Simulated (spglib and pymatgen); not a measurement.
CsLiZnS2 in I-4m2

Space group I-4m2 (No. 119); a = b = 4.085 Å, c = 14.285 Å, α = β = γ = 90.00°

```
atom  site  symmetry       x       y       z
----  ----  --------  ------  ------  ------
Cs      2a      -4m2  0.0000  0.0000  0.0000
Li      2d      -4m2  0.5000  0.0000  0.2500
Zn      2c      -4m2  0.0000  0.5000  0.2500
S       4e      2mm.  0.0000  0.0000  0.3418
```

### Question
Expand the sites to the full conventional cell.

### Answer
10 atoms, in fractional coordinates:

| atom | x | y | z |
|---|---|---|---|
| Cs | 0.0000 | 0.0000 | 0.0000 |
| Cs | 0.5000 | 0.5000 | 0.5000 |
| Li | 0.0000 | 0.5000 | 0.7500 |
| Li | 0.5000 | 0.0000 | 0.2500 |
| Zn | 0.0000 | 0.5000 | 0.2500 |
| Zn | 0.5000 | 0.0000 | 0.7500 |
| S | 0.0000 | 0.0000 | 0.3418 |
| S | 0.0000 | 0.0000 | 0.6582 |
| S | 0.5000 | 0.5000 | 0.1582 |
| S | 0.5000 | 0.5000 | 0.8418 |

The structure is the DFT-relaxed one (GGA, GGA+U or r2SCAN) of Materials Project entry mp-1225887. By spglib and pymatgen, symprec 0.01 Å.
